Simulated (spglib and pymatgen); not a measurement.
A powder of TiPd is tetragonal.

Simulated powder pattern, Ag Kα, λ = 0.560885 Å (kinematic, ideal powder, no thermal factors, no anomalous dispersion; the 18 strongest lines at most, above 1 %, up to 2θ = 30°):

| 2θ (°) | I/Imax (%) |
|---|---|
| 8.32 | 15 |
| 11.44 | 14 |
| 14.16 | 100 |
| 16.20 | 34 |
| 16.69 | 16 |
| 18.24 | 7.9 |
| 20.27 | 5.8 |
| 22.99 | 11 |
| 23.34 | 22 |
| 24.49 | 3.3 |
| 25.75 | 2.9 |
| 27.10 | 27 |
| 27.70 | 12 |
| 28.54 | 11 |

Problem. What lattice and cell parameters give these lines?

Solution. Centring P, a = b = 2.815 Å, c = 3.866 Å, α = β = γ = 90.00°. Lines: 8.32° (001), 11.44° (100), 14.16° (101), 16.20° (110), 16.69° (002), 18.24° (111), 20.27° (102), 22.99° (200), 23.34° (112), 24.49° (201), 25.75° (210), 27.10° (211), 27.70° (103), 28.54° (202). The structure behind the pattern has space group P4/mmm (No. 123); the lines alone need not fix it.

Coordinates from mp-1056985 of the Materials Project (computed, not measured). Worked out with spglib and pymatgen to 0.01 Å.
